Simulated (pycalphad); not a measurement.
## Effect of Zn content in Mg-Cu-Zn

All values are pycalphad results on the COST 507 light-alloy database (1999) (1 atm), not direct measurements. The database dates from 1999; later assessments differ in places, in temperatures and in the compounds included. Phase fractions are per mole of atoms.

```csv
alloy,liquidus (°C),first solid,solidus (°C),phases at 277 °C
Mg-8.513Cu-0.1528Zn (wt.%),620,hcp,480,"hcp 0.90, CUMG2 0.10"
Mg-8.503Cu-0.3306Zn (wt.%),619,hcp,473,"hcp 0.90, CUMG2 0.10"
Mg-8.487Cu-0.6346Zn (wt.%),619,hcp,461,"hcp 0.90, CUMG2 0.10, LAVES_C15 under 0.01"
Mg-8.386Cu-2.508Zn (wt.%),___,hcp,___,___
```

Task: Fill in the missing entries.

Result: 
- Mg-8.386Cu-2.508Zn (wt.%), liquidus (°C): 613
- Mg-8.386Cu-2.508Zn (wt.%), solidus (°C): 440
- Mg-8.386Cu-2.508Zn (wt.%), phases at 277 °C: hcp 0.90, CUMG2 0.08, LAVES_C15 0.02

Database names, with the compositions (at.%) that they take in these runs: CUMG2: Mg 67 Cu 33; LAVES_C15: Zn 32-36 Mg 33 Cu 30-34.
